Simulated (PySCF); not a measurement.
HMoO, SMILES [Mo][OH] (connectivity only; charge and spin as stated), neutral, multiplicity 6.

Coordinates come from a PBE-D3(BJ)/def2-TZVPD optimisation. The spin state was assumed, not searched. The def2 effective core potentials stand for the cores of Mo; spin–orbit coupling is left out.

Calculation: r2SCAN/def2-TZVPD run with PySCF.

```json
{
  "total_energy": "-144.01692 hartree",
  "point_group": "Cs",
  "α spin, highest occupied and lowest empty level": "-4.39 and -2.46 eV",
  "β spin, highest occupied and lowest empty level": "-7.38 and -1.48 eV",
  "dipole_moment": "2.00 D",
  "quadrupole, principal values (traceless, Buckingham form, about the centre of nuclear charge)": "-4.26, -1.92, 6.19 D·Å",
  "mean_static_polarisability": "61.7 bohr³ (9.14 Å³)",
  "polarisability_principal_values": "59.7, 59.8, 65.5 bohr³",
  "⟨S²⟩": "8.766 (pure state 8.75)"
}
```
